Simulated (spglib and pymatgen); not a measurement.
Space group Cmcm (No. 63); a = 4.434 Å, b = 16.382 Å, c = 11.553 Å, α = β = γ = 90.00°

```csv
atom,site,symmetry,x,y,z
Cs,4c,m2m,0.0000,0.7449,0.2500
Pr,4a,2/m..,0.0000,0.0000,0.0000
Cd,4c,m2m,0.0000,0.4634,0.2500
Se,8f,m..,0.0000,0.3805,0.0542
Se,4c,m2m,0.0000,0.0619,0.2500
```

**Question.** Treat the ions as point charges Cs +1, Pr +3, Cd +2, Se -2: what are the Madelung potentials and the lattice sum per formula unit?

**Answer.** Ewald energy -99.94 eV per CsPrCdSe3 (-9643 kJ/mol). Potentials: Cs (4c) -9.24 V, Pr (4a) -20.01 V, Cd (4c) -14.15 V, Se (8f) 16.48 V, Se (4c) 18.21 V (zero of potential: the cell average). This is the point-charge term alone, without repulsion, polarisation or covalency.

The structure is the DFT-relaxed one (GGA, GGA+U or r2SCAN) of Materials Project entry mp-11118. (spglib and pymatgen; tolerance 0.01 Å.)
